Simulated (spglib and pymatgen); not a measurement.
RbNbWO₆: one structure

The cell below is in an arbitrary setting: basis, origin, orientation and order of atoms are not standard.

```
CELL_PARAMETERS angstrom
     -3.48751     1.17623     6.48521
      1.21466     5.48802    -8.94005
     -0.24462    -0.67459   -12.92135
ATOMIC_POSITIONS crystal
  Nb 0.07213 0.27199 0.20958
  Nb 0.07213 0.77199 0.70958
  O  0.45285 0.07728 0.46743
  O  0.07213 0.83095 0.95958
  O  0.45285 0.83172 0.96743
  O  0.45285 0.71226 0.83245
  O  0.69141 0.83172 0.58671
  O  0.45285 0.46670 0.33245
  O  0.07213 0.71303 0.45958
  O  0.69141 0.46670 0.95173
  O  0.69141 0.71226 0.45173
  O  0.69141 0.07728 0.08671
  O  0.07213 0.45831 0.95958
  O  0.07213 0.08567 0.45958
  Rb 0.07213 0.14805 0.95958
  Rb 0.07213 0.39593 0.45958
  W  0.57213 0.77199 0.70958
  W  0.57213 0.77199 0.20958
```

Determine the space group and list the independent atoms.

Orthorhombic, point group mmm, Pearson symbol oI36; the primitive cell holds 18 atoms. Sites, in one of the equivalent choices of origin:

Space group Imma (No. 74); a = 7.4122 Å, b = 7.4805 Å, c = 10.5602 Å, α = β = γ = 90.00°

| atom | site | symmetry | x | y | z |
|---|---|---|---|---|---|
| Rb | 4e | mm2 | 0.0000 | 0.7500 | 0.1261 |
| Nb | 4b | 2/m.. | 0.0000 | 0.0000 | 0.5000 |
| W | 4c | .2/m. | 0.2500 | 0.2500 | 0.2500 |
| O | 4e | mm2 | 0.0000 | 0.2500 | 0.1910 |
| O | 4e | mm2 | 0.0000 | 0.2500 | 0.5637 |
| O | 16j | 1 | 0.3096 | 0.0675 | 0.1272 |

Structure: Materials Project mp-1219587, relaxed with DFT. (spglib and pymatgen; tolerance 0.01 Å.)
